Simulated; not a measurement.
System: GeHCl$_{2}$, charge 1, singlet. GeHCl2+ (parent SMILES [GeH]([Cl])[Cl], singlet).
B3LYP-D3(BJ)/def2-TZVP minimum from the program:
```xyz
4

Cl    -0.5422    -1.7662     0.0133
Ge     0.5164     0.0011    -0.0007
Cl    -0.5499     1.7638    -0.0118
H      2.0402     0.0044    -0.0028
```
Charge +1, spin multiplicity 1.

Total energies in def2-SVP, 18 correlated electrons, 24 frozen orbitals. UHF or UKS for unpaired electrons; spin-orbit terms are left out. Correlated methods leave the cores frozen (noble-gas shells, and filled d and f shells in the p block). No relativity. The spin of HCl2Ge+ (parent SMILES [Cl][GeH][Cl], singlet) was assumed, and the state is the lowest solution found for it.

```csv
method,program,energy (Eh),minus CCSDT(Q) (mEh)
HF,unnamed code,-2994.16303,388.41
MP2,unnamed code,-2994.50614,45.31
CCSD,unnamed code,-2994.53897,12.47
CCSD(T),unnamed code,-2994.54952,1.92
CCSDT(Q),unnamed code,-2994.55144,0.00
```

Rough core times of the program's runs on a shared machine: CCSD(T) under 20 s, CCSDT(Q) 90 s.
